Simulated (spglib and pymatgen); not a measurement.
**Rb2LaCl5 in Pnma**

Space group Pnma (No. 62); a = 13.211 Å, b = 9.060 Å, c = 8.239 Å, α = 90.00°, β = 90.00°, γ = 90.00°

```json
[
 {"atom": "Rb", "site": "8d", "symmetry": "1", "x": "0.1710", "y": "0.0059", "z": "0.5547"},
 {"atom": "La", "site": "4c", "symmetry": ".m.", "x": "0.0053", "y": "0.2500", "z": "0.0723"},
 {"atom": "Cl", "site": "4c", "symmetry": ".m.", "x": "0.2981", "y": "0.2500", "z": "0.3413"},
 {"atom": "Cl", "site": "4c", "symmetry": ".m.", "x": "0.1790", "y": "0.2500", "z": "0.8757"},
 {"atom": "Cl", "site": "4c", "symmetry": ".m.", "x": "0.0083", "y": "0.2500", "z": "0.4163"},
 {"atom": "Cl", "site": "8d", "symmetry": "1", "x": "0.0751", "y": "0.5419", "z": "0.1644"}
]
```

Expand the sites to the full conventional cell.

32 atoms, in fractional coordinates:

```tsv
atom	x	y	z
Rb	0.1710	0.0059	0.5547
Rb	0.1710	0.4941	0.5547
Rb	0.3290	0.5059	0.0547
Rb	0.3290	0.9941	0.0547
Rb	0.6710	0.0059	0.9453
Rb	0.6710	0.4941	0.9453
Rb	0.8290	0.5059	0.4453
Rb	0.8290	0.9941	0.4453
La	0.0053	0.2500	0.0723
La	0.4947	0.7500	0.5723
La	0.5053	0.2500	0.4277
La	0.9947	0.7500	0.9277
Cl	0.2019	0.7500	0.8413
Cl	0.2981	0.2500	0.3413
Cl	0.7019	0.7500	0.6587
Cl	0.7981	0.2500	0.1587
Cl	0.1790	0.2500	0.8757
Cl	0.3210	0.7500	0.3757
Cl	0.6790	0.2500	0.6243
Cl	0.8210	0.7500	0.1243
Cl	0.0083	0.2500	0.4163
Cl	0.4917	0.7500	0.9163
Cl	0.5083	0.2500	0.0837
Cl	0.9917	0.7500	0.5837
Cl	0.0751	0.5419	0.1644
Cl	0.0751	0.9581	0.1644
Cl	0.4249	0.0419	0.6644
Cl	0.4249	0.4581	0.6644
Cl	0.5751	0.5419	0.3356
Cl	0.5751	0.9581	0.3356
Cl	0.9249	0.0419	0.8356
Cl	0.9249	0.4581	0.8356
```

Structure: Materials Project mp-1209610, relaxed with DFT. Worked out with spglib and pymatgen to 0.01 Å.
